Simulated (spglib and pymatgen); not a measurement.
**SmCoSi2 in Cmcm**

Space group Cmcm (No. 63); a = 4.1034 Å, b = 16.2407 Å, c = 4.0073 Å, α = β = γ = 90.00°

```csv
atom,site,symmetry,x,y,z
Sm,4c,m2m,0.0000,0.1078,0.7500
Co,4c,m2m,0.0000,0.6810,0.2500
Si,4c,m2m,0.0000,0.2501,0.2500
Si,4c,m2m,0.0000,0.5438,0.2500
```

Generate every atomic position in the conventional cell.

16 atoms, in fractional coordinates:

| atom | x | y | z |
|---|---|---|---|
| Sm | 0.0000 | 0.1078 | 0.7500 |
| Sm | 0.0000 | 0.8922 | 0.2500 |
| Sm | 0.5000 | 0.3922 | 0.2500 |
| Sm | 0.5000 | 0.6078 | 0.7500 |
| Co | 0.0000 | 0.3190 | 0.7500 |
| Co | 0.0000 | 0.6810 | 0.2500 |
| Co | 0.5000 | 0.1810 | 0.2500 |
| Co | 0.5000 | 0.8190 | 0.7500 |
| Si | 0.0000 | 0.2500 | 0.2500 |
| Si | 0.0000 | 0.7500 | 0.7500 |
| Si | 0.5000 | 0.2500 | 0.7500 |
| Si | 0.5000 | 0.7500 | 0.2500 |
| Si | 0.0000 | 0.4562 | 0.7500 |
| Si | 0.0000 | 0.5438 | 0.2500 |
| Si | 0.5000 | 0.0438 | 0.2500 |
| Si | 0.5000 | 0.9562 | 0.7500 |

Coordinates from mp-13478 of the Materials Project (computed, not measured). (spglib and pymatgen; tolerance 0.01 Å.)
